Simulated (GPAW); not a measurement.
# Core-hole calculation of the N K edge in wurtzite (AlN)₁₋ₓ(InN)ₓ at x = 0.25

Aim: the N K edge in wurtzite (AlN)₁₋ₓ(InN)ₓ at x = 0.25, one member of a composition series.

Calculated with GPAW 26.7.0; X-ray absorption from dipole matrix elements to empty bands, plane-wave PAW LDA.

### Step 1. The starting structure

The cell holds 16 atoms: 6 Al, 8 N and 2 In. Its edges and angles: a = 6.441 Å, b = 5.578 Å, c = 5.162 Å, α = 90.0°, β = 90.0°, γ = 90.0°. 16-atom wurtzite cell, 2 of 8 Al sites taken by In at random, lattice constants typed for the ends and interpolated (Vegard).

Structure file:

```xyz
16
Lattice="6.4405 0.0000 0.0000 0.0000 5.5776 0.0000 0.0000 0.0000 5.1623" Properties=species:S:1:pos:R:3 pbc="T T T"
Al    6.4251    0.0002    5.1423
N     0.0078    1.8430    0.6126
Al    6.4288    1.8455    2.5835
N     0.0106    0.0020    3.2212
Al    1.6219    2.7954    0.0097
N     1.6144    4.6411    0.5995
In    1.6032    4.6341    2.5722
N     1.6165    2.7952    3.1945
Al    3.2323    0.0077    5.1577
N     3.1984    1.8479    0.6292
Al    3.1991    1.8726    2.5833
N     3.2056    5.5758    3.2022
In    4.8284    2.8079    5.1609
N     4.8347    4.6434    0.6335
Al    4.8287    4.6552    2.5931
N     4.8284    2.7813    3.1839
```

### Step 2. Relaxation

The cell was built by hand, so its atoms are relaxed first: near-edge features follow bond lengths closely.

Input file relax.py:

```python
import numpy as np
from ase import Atoms
from ase.parallel import parprint, paropen
from gpaw import GPAW, PW, FermiDirac, Mixer, MixerDif, setup_paths
from ase.optimize import BFGS

atoms = Atoms('AlNAlNAlNInNAlNAlNInNAlN',
    cell=[[6.4405, 0, 0],
     [0, 5.577637, 0],
     [0, 0, 5.16225]],
    scaled_positions=[[0.997607, 0.000037, 0.996131],
     [0.001216, 0.330425, 0.118669],
     [0.998179, 0.330867, 0.500469],
     [0.001651, 0.000362, 0.623982],
     [0.251836, 0.501177, 0.001876],
     [0.250661, 0.832084, 0.116134],
     [0.248926, 0.830835, 0.498279],
     [0.250988, 0.501151, 0.618817],
     [0.501873, 0.00138, 0.999118],
     [0.4966, 0.331301, 0.121894],
     [0.49671, 0.335737, 0.500418],
     [0.497721, 0.999669, 0.620319],
     [0.749689, 0.50343, 0.999735],
     [0.750673, 0.832504, 0.122713],
     [0.749739, 0.834612, 0.502314],
     [0.749693, 0.498658, 0.616772]],
    pbc=True)
atoms.calc = GPAW(legacy_gpaw=True, mode=PW(500, force_complex_dtype=True), xc='LDA', setups={},
    kpts={'size': (3, 3, 3), 'gamma': True}, occupations=FermiDirac(0.08),
    charge=0, mixer=Mixer(0.1, 5, 50), maxiter=150,
    convergence={'density': 0.0001, 'eigenstates': 1e-6}, txt='relax.txt')
steps = []
opt = BFGS(atoms, logfile='-')
opt.attach(lambda: steps.append([atoms.get_potential_energy(), float(np.linalg.norm(atoms.get_forces(), axis=1).max())]))
done = opt.run(fmax=0.05, steps=30)
out = dict(done=bool(done), steps=steps, frac=atoms.get_scaled_positions().tolist())
import json
with paropen('out.json', 'w') as f:
    json.dump(out, f)
```

Command:

```sh
> OMP_NUM_THREADS=1 mpirun -n 4 gpaw python relax.py
```

Numbers of over 12 decimals in the logs are rounded to 6 here.

The log of the run:

```text
Input parameters:
  convergence: {density: 0.0001,
                eigenstates: 1e-06}
  kpts: {gamma: True,
         size: (3, 3, 3)}
  maxiter: 150
  mixer: {backend: pulay,
          beta: 0.1,
          method: separate,
          nmaxold: 5,
          weight: 50}
  mode: {ecut: 500.0,
         force_complex_dtype: True,
         name: pw}
  occupations: {fixmagmom: False,
                name: fermi-dirac,
[...]
Forces in eV/Ang:
[...]
14 Al    0.00047   -0.00745    0.01977
 15 N     0.00330    0.00748    0.00359
Step     Time          Energy          fmax
BFGS:    0 02:17:50     -115.948475        4.622432
BFGS:    1 02:18:10     -117.444054        2.552870
BFGS:    2 02:18:32     -118.466881        0.783299
BFGS:    3 02:18:50     -118.557915        0.350119
[...]
BFGS:    8 02:19:58     -118.585160        0.061334
BFGS:    9 02:20:09     -118.585753        0.037029
[key lines of the parts left out:]
Converged after 6 iterations.
Dipole moment: (0.274034, -3.017150, -7.429933) |e|*Ang
Free energy:   -118.585753
Fermi level: 7.30549
```

The job ended after 2.8 min (4 MPI ranks of Arm Neoverse V1, shared host; peak memory 0.3 GiB; 11 min of CPU time).

In 9 steps the energy fell by 2637 meV (energies extrapolated to zero smearing) and the largest force to 0.037 eV/Å. Atom 8 (N; the text counts from 1, the script from 0) is among those that moved most, by 0.21 Å.

### Step 3. Ground state of the crystal

The ground state comes first: it tells whether the system has a gap, which decides how the excited electron is treated.

Input file scf.py:

```python
import numpy as np
from ase import Atoms
from ase.parallel import parprint, paropen
from gpaw import GPAW, PW, FermiDirac, Mixer, MixerDif, setup_paths
from gpaw.test import gen
setup_paths.insert(0, '.')
gen('N', name='nch1s', xcname='LDA', corehole=(1, 0, 0), write_xml=True)
from gpaw.mpi import world
world.barrier()

atoms = Atoms('AlNAlNAlNInNAlNAlNInNAlN',
    cell=[[6.4405, 0, 0],
     [0, 5.577637, 0],
     [0, 0, 5.16225]],
    scaled_positions=[[0.0003323, 0.0038996, 0.9996229],
     [0.0203885, 0.3194661, 0.1332675],
     [0.9987877, 0.3291905, 0.4999235],
     [0.9788535, 0.0134749, 0.6328192],
     [0.2497317, 0.4883559, 0.9988524],
     [0.2498406, 0.825228, 0.0801241],
     [0.2495491, 0.8305843, 0.5024217],
     [0.2495306, 0.46578, 0.6310457],
     [0.499163, 0.003952, 0.999657],
     [0.4791331, 0.319519, 0.1331265],
     [0.5000943, 0.3291729, 0.4997871],
     [0.5200794, 0.0135158, 0.6327906],
     [0.7497601, 0.5025589, 0.002924],
     [0.7496845, 0.8672661, 0.1314316],
     [0.7494786, 0.8445473, 0.4990942],
     [0.749384, 0.5077539, 0.5811353]],
    pbc=True)
atoms.calc = calc = GPAW(legacy_gpaw=True, mode=PW(500, force_complex_dtype=True), xc='LDA', setups={1: 'nch1s'},
    kpts={'size': (4, 5, 5), 'gamma': True}, occupations=FermiDirac(0.05),
    charge=0, mixer=Mixer(0.1, 5, 50), maxiter=150,
    convergence={'density': 0.0001, 'eigenstates': 1e-6}, txt='scf.txt')
energy = atoms.get_potential_energy() + calc.get_reference_energy()
ef = calc.get_fermi_level()
out = dict(energy=energy, fermi=ef, forces=atoms.get_forces().tolist())
parprint(f'all-electron energy {energy:.4f} eV, Fermi level {ef:.4f} eV')
ev = np.array([[calc.get_eigenvalues(k, s) for k in range(len(calc.get_ibz_k_points()))] for s in range(calc.get_number_of_spins())])
out['homo'], out['lumo'], out['counts'] = ev[ev < ef].max(), ev[ev > ef].min(), sorted(set((ev < ef).sum((0, 2)).tolist()))
out['filled'] = (ev[:, 0] < ef).sum(1).tolist()
import json
with paropen('out.json', 'w') as f:
    json.dump(out, f)
```

Command:

```sh
> OMP_NUM_THREADS=1 mpirun -n 4 gpaw python scf.py
```

The log of the run:

```text
Input parameters:
  convergence: {density: 0.0001,
                eigenstates: 1e-06}
  kpts: {gamma: True,
         size: (4, 5, 5)}
  maxiter: 150
  mixer: {backend: pulay,
          beta: 0.1,
          method: separate,
          nmaxold: 5,
          weight: 50}
  mode: {ecut: 500.0,
         force_complex_dtype: True,
         name: pw}
  occupations: {fixmagmom: False,
                name: fermi-dirac,
                width: 0.05}
  setups: {1: nch1s}

Initialize ...

[... PAW data sets ...]

Reference energy: -370906.104236  # eV

Spin-paired calculation

[... convergence settings ...]
Symmetries present (total): 1
  [... symmetry matrices ...]

100 k-points: 4 x 5 x 5 Monkhorst-Pack grid + [1/8,0.000000,0.000000]
51 k-points in the irreducible part of the Brillouin zone
       k-points in crystal coordinates                weights
   0:     0.00000000    0.00000000    0.00000000          1/100
   1:     0.00000000    0.00000000    0.20000000          2/100
   2:     0.00000000    0.00000000    0.40000000          2/100
   3:     0.00000000    0.20000000   -0.40000000          2/100
   4:     0.00000000    0.20000000   -0.20000000          2/100
   5:     0.00000000    0.20000000    0.00000000          2/100
   6:     0.00000000    0.20000000    0.20000000          2/100
   7:     0.00000000    0.20000000    0.40000000          2/100
   8:     0.00000000    0.40000000   -0.40000000          2/100
   9:     0.00000000    0.40000000   -0.20000000          2/100
          ...
  50:     0.50000000    0.40000000    0.40000000          2/100

Wave functions: Plane wave expansion
  Cutoff energy: 500.000 eV
  Number of coefficients (min, max): 4682, 4732
  Pulay-stress correction: 0.000000 eV/Ang^3 (de/decut=0.000000)
  Using FFTW library
  Wavefunction extrapolation:
    Improved wavefunction reuse through dual PAW basis

Occupation numbers: Fermi-Dirac:
  width: 0.0500  # eV

Eigensolver
   Davidson(niter=2)

Densities:
  Coarse grid: 35*30*27 grid
  Fine grid: 70*60*54 grid
  Total Charge: 0.000000

Density mixing:
  Method: separate
  Backend: pulay
  Linear mixing parameter: 0.1
  old densities: 5
  Width of damping distribution: 1.1
  Damping of long wavelength oscillations: 50

[... Hamiltonian set-up ...]
Number of atoms: 16
Number of atomic orbitals: 74
Number of bands in calculation: 55
Number of valence electrons: 84
Bands to converge: occupied

... initialized

Initializing position-dependent things.

Density initialized from atomic densities
Creating initial wave functions:
  55 bands from LCAO basis set

Positions:
   0 Al     0.002140    0.021751    5.160303    ( 0.0000,  0.0000,  0.0000)
   1 N      0.131312    1.781866    0.687960    ( 0.0000,  0.0000,  0.0000)
   2 Al     6.432692    1.836105    2.580730    ( 0.0000,  0.0000,  0.0000)
   3 N      6.304306    0.075158    3.266771    ( 0.0000,  0.0000,  0.0000)
   4 Al     1.608397    2.723872    5.156326    ( 0.0000,  0.0000,  0.0000)
   5 N      1.609098    4.602822    0.413621    ( 0.0000,  0.0000,  0.0000)
   6 In     1.607221    4.632698    2.593626    ( 0.0000,  0.0000,  0.0000)
[...]
13 N      4.828343    4.837295    0.678483    ( 0.0000,  0.0000,  0.0000)
  14 Al     4.827017    4.710578    2.576449    ( 0.0000,  0.0000,  0.0000)
  15 N      4.826408    2.832067    2.999966    ( 0.0000,  0.0000,  0.0000)

Unit cell:
           periodic     x           y           z      points  spacing
  1. axis:    yes    6.440500    0.000000    0.000000    35     0.1840
  2. axis:    yes    0.000000    5.577637    0.000000    30     0.1859
  3. axis:    yes    0.000000    0.000000    5.162250    27     0.1912

  Lengths:   6.440500   5.577637   5.162250
  Angles:   90.000000  90.000000  90.000000

Effective grid spacing dv^(1/3) = 0.1870

iter:   1  -134.740098
iter:   2  -126.940385   -1.10  -0.67
iter:   3  -118.937087   -0.50  -0.78
iter:   4  -118.752813   -1.42  -1.18
iter:   5  -118.586363   -2.41  -1.51
iter:   6  -118.577740   -3.21  -2.30
iter:   7  -118.576171c  -4.09  -2.46
iter:   8  -118.576979c  -3.74  -2.63
iter:   9  -118.574814c  -4.07  -2.79
iter:  10  -118.574698c  -5.28  -3.13
iter:  11  -118.574656c  -5.90  -3.29
iter:  12  -118.574637c  -5.92  -3.39
iter:  13  -118.574667c  -5.87  -3.43
iter:  14  -118.574714c  -5.24  -3.49
iter:  15  -118.574655c  -5.73  -3.45
iter:  16  -118.574653c  -6.57c -3.68
iter:  17  -118.574651c  -7.45c -3.98
iter:  18  -118.574650c  -7.38c -4.09c

Converged after 18 iterations.

Dipole moment: (0.273664, -3.016299, -7.432225) |e|*Ang

Energy contributions relative to reference atoms: (reference = -370906.104236)

Kinetic:       +119.389923
Potential:      -98.557085
External:        +0.000000
XC:            -138.888825
Entropy (-ST):   -0.000000
Local:           -0.518664
SIC:             +0.000000
--------------------------
Free energy:   -118.574650
Extrapolated:  -118.574650

Showing only first 2 kpts
 Kpt  Band  Eigenvalues  Occupancy
  0    40      5.93119    2.00000
  0    41      5.95685    2.00000
  0    42      8.53825    0.00000
  0    43     10.62167    0.00000

  1    40      5.74394    2.00000
  1    41      5.87448    2.00000
  1    42      9.19825    0.00000
  1    43     10.43701    0.00000

Fermi level: 7.11833

Gap: 2.581 eV
Transition (v -> c):
  (s=0, k=0, n=41, [0.00, 0.00, 0.00]) -> (s=0, k=0, n=42, [0.00, 0.00, 0.00])
No difference between direct/indirect transitions

Forces in eV/Ang:
  0 Al   -0.00289   -0.01137   -0.00982
  1 N     0.01521   -0.00788   -0.01085
  2 Al    0.00731    0.00628   -0.02067
  3 N    -0.01239    0.01179   -0.00033
  4 Al   -0.00033    0.00910    0.02924
  5 N    -0.00559   -0.00192    0.01805
  6 In   -0.00353   -0.02322   -0.02025
[...]
13 N    -0.00280    0.02841    0.01822
 14 Al    0.00071   -0.00691    0.02285
 15 N     0.00322    0.00761    0.01180
Scalar-relativistic atomic LDA calculation for N (Nitrogen, Z=7)
Core hole in 1s state (1s occupation: 2.0)
300 radial gridpoints.
|------------------------------------------------|
|------------------------------------------------|
[... the atom generator's iteration count ...]

Energy contributions:
-------------------------
Kinetic:      +53.816217
XC:            -6.142385
Potential:   -101.727472
-------------------------
Total:        -54.053639

state      eigenvalue         ekin         rmax
-----------------------------------------------
1s^2.0 :   -14.019608    21.782698        0.149
2s^2.0 :    -0.676924     2.368146        1.016
2p^3.0 :    -0.265967     1.838177        0.965
-----------------------------------------------
(units: Bohr and Hartree)

Generating PAW setup
Kinetic energy of the core from tauc = 43.592016
Cutoffs:
rc(s)=1.140
rc(p)=1.000
rc(d)=1.090
rc(vbar)=1.120
rc(comp)=1.090
rc(nct)=1.140

Kinetic energy of the core states: 43.565395
Charge: 0.0
Core electrons: 2.0
Valence electrons: 5.0
Pseudo-core charge: 0.013034
Shape function alpha=8.417
Pseudo-electron charge 5.012684
state    eigenvalue         norm
--------------------------------
2s(2) :    -0.676924     1.071713
*s    :     0.323076
2p(3) :    -0.265967     0.952074
*p    :     0.734033
*d    :     0.000000
--------------------------------

Diagonalizing with gridspacing h=0.050

state   all-electron     PAW
-------------------------------
2s:      -0.676924    -0.677975
2p:      -0.265967    -0.268121
*d:                    0.048644
*f:                    0.076426
-------------------------------
all-electron energy -371024.6789 eV, Fermi level 7.1183 eV
```

Elapsed: 1.9 min, on 4 MPI ranks; peak memory 0.35 GiB; 7.4 min of CPU time.

The mesh shows a gap of 2.58 eV. The excited electron is kept all the same, so that all members of the series, with or without a gap, are treated alike.

### Step 4. Reference energy of the cell

The photon energy needs a difference of total energies, so the cell and mesh of the coming hole run are first run without a hole.

scf.py, as its differences from that of step 3:

```diff
@@ -32,3 +32,3 @@
 atoms.calc = calc = GPAW(legacy_gpaw=True, mode=PW(500, force_complex_dtype=True), xc='LDA', setups={1: 'nch1s'},
-    kpts={'size': (4, 5, 5), 'gamma': True}, occupations=FermiDirac(0.05),
+    kpts={'size': (3, 3, 3), 'gamma': True}, occupations=FermiDirac(0.02),
     charge=0, mixer=Mixer(0.1, 5, 50), maxiter=150,
```

The log of the run:

```text
Input parameters:
  convergence: {density: 0.0001,
                eigenstates: 1e-06}
  kpts: {gamma: True,
         size: (3, 3, 3)}
  maxiter: 150
  mixer: {backend: pulay,
          beta: 0.1,
          method: separate,
          nmaxold: 5,
          weight: 50}
  mode: {ecut: 500.0,
         force_complex_dtype: True,
         name: pw}
  occupations: {fixmagmom: False,
                name: fermi-dirac,
[...]
2s(2) :    -0.676924     1.071713
*s    :     0.323076
2p(3) :    -0.265967     0.952074
*p    :     0.734033
*d    :     0.000000
--------------------------------

Diagonalizing with gridspacing h=0.050

state   all-electron     PAW
-------------------------------
2s:      -0.676924    -0.677975
2p:      -0.265967    -0.268121
*d:                    0.048644
*f:                    0.076426
-------------------------------
all-electron energy -371024.6900 eV, Fermi level 7.1946 eV
[key lines of the parts left out:]
Converged after 18 iterations.
Dipole moment: (0.273665, -3.016875, -7.430386) |e|*Ang
Free energy:   -118.585752
Fermi level: 7.19459
```

It took 38 s on 4 MPI ranks; peak memory 0.28 GiB.

Reference energy: -371024.690 eV with the cores included.

[end of part 1 of 3]

[Banner, clock and machine lines of the logs are left out without a mark of their own.]

[Logs are printed without paths, hosts, clocks, repeated set-up lines and the standing remarks that a program may print on its own settings, such as how far it seeks lower states.]

[Hosts, paths, dates, database ids (printed as entryN), source tags and the programs' standing remarks are cut or masked in the printed files.]

[Lists of maxima count a maximum above −3 eV only where it reaches 4 % of the highest in the window and stands out from its surroundings by 2 % of it (1.5 % where it reaches 55 %); shoulders and weaker maxima are passed over, and of the rest the first, up to two pre-edge ones and the few strongest are named.]
